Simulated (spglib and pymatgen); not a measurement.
TbNbO4: monoclinic, a = 7.1232 Å, b = 11.0432 Å, c = 5.1227 Å, α = 90.00°, β = 131.77°, γ = 90.00°.

Problem. Compute d for (1 -1 0) and (2 1 -2) and their interplanar angle.

Solution. d(1 -1 0) = 4.787 Å, d(2 1 -2) = 2.489 Å, angle between normals 92.0°; both lie in the zone [223].

Problem. Compute d for (301) and (121) and their interplanar angle.

Solution. d(301) = 1.308 Å, d(121) = 2.223 Å, angle between normals 27.1°; both lie in the zone [-1 -1 3].

Problem. Give the spacings of the planes (-1 3 3) and (100) and the angle between them.

Solution. d(-1 3 3) = 1.375 Å, d(100) = 5.312 Å, angle between normals 62.6°; both lie in the zone [0 1 -1].

Structure: Materials Project mp-12647, relaxed with DFT. Analysis: spglib and pymatgen, 0.01 Å.
